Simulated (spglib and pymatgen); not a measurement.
Here is the system:

```xyz
20
Lattice="5.6095 0.0000 0.0000 0.0000 7.8372 0.0000 0.0000 0.0000 5.5086" Properties=species:S:1:pos:R:3 pbc="T T T"
Pr     5.3495     5.8779     0.0638
Pr     0.2600     1.9593     5.4448
Pr     3.0648     1.9593     2.8182
Pr     2.5448     5.8779     2.6905
Ga     0.0000     3.9186     2.7543
Ga     2.8048     3.9186     0.0000
Ga     2.8048     0.0000     0.0000
Ga     0.0000     0.0000     2.7543
O      1.6237     3.5709     3.9219
O      3.9859     4.2663     1.5867
O      1.1811     4.2663     1.1676
O      4.4285     3.5709     4.3410
O      4.4285     0.3477     4.3410
O      1.1811     7.4895     1.1676
O      3.9859     7.4895     1.5867
O      1.6237     0.3477     3.9219
O      2.6953     1.9593     0.4541
O      2.9143     5.8779     5.0546
O      0.1095     5.8779     3.2084
O      5.5000     1.9593     2.3002
```

Task: Determine the space group and list the independent atoms.

Result: Orthorhombic, point group mmm, Pearson symbol oP20; the primitive cell holds 20 atoms. Sites, in one of the equivalent choices of origin:

Space group Pnma (No. 62); a = 5.6095 Å, b = 7.8372 Å, c = 5.5086 Å, α = β = γ = 90.00°

| atom | site | symmetry | x | y | z |
|---|---|---|---|---|---|
| Pr | 4c | .m. | 0.0464 | 0.2500 | 0.9884 |
| Ga | 4b | -1 | 0.0000 | 0.0000 | 0.5000 |
| O | 8d | 1 | 0.2106 | 0.5444 | 0.2120 |
| O | 4c | .m. | 0.4805 | 0.2500 | 0.0824 |

The structure is the DFT-relaxed one (GGA, GGA+U or r2SCAN) of Materials Project entry mp-4535. By spglib and pymatgen, symprec 0.01 Å.
